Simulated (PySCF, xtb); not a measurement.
Ga(H)(Me)(vinyl) (C3H7Ga), SMILES [CH3][GaH][CH]=C. Other conformers were not sampled.

Harmonic wavenumbers (cm⁻¹) from GFN2-xTB in xtb at its own minimum, in rising order: 43, 75, 91, 214, 343, 397, 444, 513, 555, 592, 666, 914, 954, 1026, 1214, 1263, 1386, 1435, 1444, 1513, 1619, 2923, 2932, 2934, 2938, 2988, 3032.

Q: What does PySCF 2.14.0 with r2SCAN-D4/def2-SVP give at its own minimum? (Estimate from the structure and the level; the computed values follow.)

A: 33, 72, 112, 272, 418, 448, 527, 577, 630, 679, 768, 988, 994, 1056, 1206, 1264, 1410, 1424, 1427, 1636, 1942, 3030, 3090, 3117, 3124, 3151, 3185. Paired by order, the mean absolute difference is 83 cm⁻¹ and the zero-point energies are 49.2 and 52.3 kcal/mol.
